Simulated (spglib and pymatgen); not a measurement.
# Ti₃V₂Cr(PO₄)₆ structure problem

Given:

```cif
data_CrO24P6Ti3V2
_chemical_formula_sum 'Ti3 V2 Cr1 P6 O24'
_space_group_name_H-M_alt 'P 1'
_space_group_IT_number 1
_cell_length_a 8.44418
_cell_length_b 8.44418
_cell_length_c 8.44418
_cell_angle_alpha 60.926
_cell_angle_beta 60.926
_cell_angle_gamma 60.926
loop_
_space_group_symop_operation_xyz
  'x, y, z'
loop_
_atom_site_label
_atom_site_type_symbol
_atom_site_fract_x
_atom_site_fract_y
_atom_site_fract_z
_atom_site_occupancy
Ti1 Ti 0.64410 0.64410 0.64410 1
Ti2 Ti 0.85780 0.85780 0.85780 1
Ti3 Ti 0.35700 0.35700 0.35700 1
V1 V 0.99860 0.99860 0.99860 1
V2 V 0.50080 0.50080 0.50080 1
Cr1 Cr 0.14090 0.14090 0.14090 1
P1 P 0.95750 0.25020 0.53830 1
P2 P 0.53830 0.95750 0.25020 1
P3 P 0.25020 0.53830 0.95750 1
P4 P 0.75240 0.45440 0.04540 1
P5 P 0.04540 0.75240 0.45440 1
P6 P 0.45440 0.04540 0.75240 1
O1 O 0.49420 0.11670 0.31940 1
O2 O 0.31940 0.49420 0.11670 1
O3 O 0.11670 0.31940 0.49420 1
O4 O 0.94650 0.09080 0.73540 1
O5 O 0.73540 0.94650 0.09080 1
O6 O 0.09080 0.73540 0.94650 1
O7 O 0.99510 0.18640 0.38240 1
O8 O 0.38240 0.99510 0.18640 1
O9 O 0.18640 0.38240 0.99510 1
O10 O 0.76090 0.41070 0.55880 1
O11 O 0.55880 0.76090 0.41070 1
O12 O 0.41070 0.55880 0.76090 1
O13 O 0.81720 0.61350 0.00390 1
O14 O 0.00390 0.81720 0.61350 1
O15 O 0.61350 0.00390 0.81720 1
O16 O 0.91020 0.25800 0.05880 1
O17 O 0.05880 0.91020 0.25800 1
O18 O 0.25800 0.05880 0.91020 1
O19 O 0.58990 0.44070 0.24170 1
O20 O 0.24170 0.58990 0.44070 1
O21 O 0.44070 0.24170 0.58990 1
O22 O 0.88810 0.68230 0.49990 1
O23 O 0.49990 0.88810 0.68230 1
O24 O 0.68230 0.49990 0.88810 1
```

Task: Determine the space group and list the independent atoms.

Result: Trigonal, point group 3, Pearson symbol hR36; the primitive cell holds 36 atoms. Sites, in one of the equivalent choices of origin:

Space group R3, hexagonal axes (No. 146); a = 8.562 Å, b = 8.562 Å, c = 20.538 Å, α = 90.00°, β = 90.00°, γ = 120.00°

```csv
atom,site,symmetry,x,y,z
Ti,3a,3.,0.0000,0.0000,0.6441
Ti,3a,3.,0.0000,0.0000,0.8578
Ti,3a,3.,0.0000,0.0000,0.3570
V,3a,3.,0.0000,0.0000,0.9986
V,3a,3.,0.0000,0.0000,0.5008
Cr,3a,3.,0.0000,0.0000,0.1409
P,9b,1,0.0015,0.2912,0.2487
P,9b,1,0.3703,0.3317,0.0841
O,9b,1,0.0093,0.1934,0.3101
O,9b,1,0.4778,0.1668,0.2576
O,9b,1,0.1944,0.0016,0.1880
O,9b,1,0.1841,0.0180,0.5768
O,9b,1,0.4686,0.3277,0.1449
O,9b,1,0.1823,0.1655,0.0757
O,9b,1,0.1658,0.1824,0.4241
O,9b,1,0.6589,0.1353,0.0234
```

The structure is the DFT-relaxed one (GGA, GGA+U or r2SCAN) of Materials Project entry mp-1101282. (spglib and pymatgen; tolerance 0.01 Å.)
